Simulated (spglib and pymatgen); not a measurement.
Space group I4/mmm (No. 139); a = b = 4.0031 Å, c = 10.3223 Å, α = β = γ = 90.00°

| atom | site | symmetry | x | y | z |
|---|---|---|---|---|---|
| Pr | 2a | 4/mmm | 0.0000 | 0.0000 | 0.0000 |
| Co | 4d | -4m2 | 0.0000 | 0.5000 | 0.2500 |
| Ge | 4e | 4mm | 0.0000 | 0.0000 | 0.3657 |

How many optical modes are there at Γ, of which symmetry, and which show in IR and Raman spectra?

Point group 4/mmm, 5 atoms in the primitive cell, 15 modes. Γ = A1g + B1g + 2Eg + 3A2u + 3Eu. Acoustic: A2u + Eu. IR active: 2A2u + 2Eu. Raman active: A1g + B1g + 2Eg. Silent: none. (Labels as in phonopy's character tables, standard setting.)

Structure: Materials Project mp-4810, relaxed with DFT. Analysis: spglib and pymatgen, 0.01 Å.
